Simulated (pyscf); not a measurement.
Thermochemistry of product channels of `[GeH3][GeH3]` + `[F]` [doublet] on the doublet surface, in kcal/mol, from CCSD(T)/def2-TZVPP + ΔMP2(QZVPP) energies (ideal gas, 1 atm, RRHO with modes under 100 cm⁻¹ raised to 100, one conformer, R ln 2 for chiral ones without a mode under 150 cm⁻¹). Optimised with ωB97X-D3(BJ)/def2-SVP in PySCF. Correlated levels are frozen-core, on RHF or UHF. ΔMP2 is the change of the MP2 total energy from the triple- to the quadruple-zeta basis.

```csv
products,ΔE,ΔH(298 K),ΔG(600 K),ΔG(900 K)
`[GeH2][GeH3]` [doublet] + `[FH]`,-52.4,-51.7,-57.5,-60.3
`[F][GeH3]` + `[GeH3]` [doublet],…,-54.9,-59.0,-60.4
```

What belongs in the gaps?


- `[F][GeH3]` + `[GeH3]` [doublet], ΔE: -54.2

These are energies of the channels, which say nothing of barriers. The CCSD(T) − MP2 part came from the unnamed code, without density fitting, on the same reference. The frozen core leaves the outer d or s,p core shells of the metals and heavy elements correlated in the MP2 and CC values, and def2-TZVPP describes them poorly, which can shift differences by a few kcal/mol. Left out: orbital degeneracy and the spin-orbit lowering of F. Elements up to Kr have no core potential and no relativistic terms here.
